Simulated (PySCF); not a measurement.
Gas-phase reaction: 6 SiHCl + SiH4 = 3 SiCl2 + 2 Si2H5

Computed with PySCF and rigid-rotor harmonic-oscillator thermochemistry at 1 bar. † marks an energy on the PBE0/def2-TZVP geometry and frequencies; other levels use their own. MP2 freezes the core. 6-31G* has spherical d functions here. Open shells (unrestricted): Si2H5 (multiplicity 2); the rest are closed-shell singlets. SiHCl, Si2H5: computed as isolated molecules; such fragments, hydroxides, amides, oligomers or adducts are transient or little studied in the gas. MP2 isn't extrapolated to the basis-set limit.

MP2/def2-TZVPP† gives ΔH°(298 K) = -459 kJ.

Q: What do HF/6-31G*, PBE/def2-TZVP†, PBE0/def2-QZVP† give?

A: HF/6-31G*: -406 kJ; PBE/def2-TZVP†: -468 kJ; PBE0/def2-QZVP†: -481 kJ. For scale, ΔH°(298 K) is -459 kJ at this level, -403 kJ at ωB97M-V/def2-TZVP†, and runs from -524 to -204 kJ over the 20 levels computed.
